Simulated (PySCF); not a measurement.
Gas-phase reaction: 3 Al + CH₃C(CH₃)₂CH₃ + 3 CH₃NH₂ = 3 Al(CH₃)₂NH₂ + C₂H₃ (vinyl)

Method: PySCF energies plus ideal-gas RRHO corrections (1 bar). † marks an energy on the PBE0/def2-TZVP geometry and frequencies; other levels use their own. Open shells (unrestricted): Al (multiplicity 2), C₂H₃ (vinyl) (multiplicity 2); the rest are closed-shell singlets. Spin-orbit splitting is ignored; it lowers the true energy and changes the entropy of Al. Al(CH₃)₂NH₂: computed as isolated molecules; such fragments, hydroxides, amides, oligomers or adducts are transient or little studied in the gas.

LDA/def2-TZVP† gives ΔH°(298 K) = -878 kJ.

Task: What do BLYP/def2-TZVP†, PBE/def2-SVP, r2SCAN/def2-TZVP† give?

Result: BLYP/def2-TZVP†: -851 kJ; PBE/def2-SVP: -805 kJ; r2SCAN/def2-TZVP†: -934 kJ. For scale, ΔH°(298 K) is -878 kJ at this level, -886 kJ at ωB97M-V/def2-TZVP†, and runs from -934 to -734 kJ over the 12 levels computed.
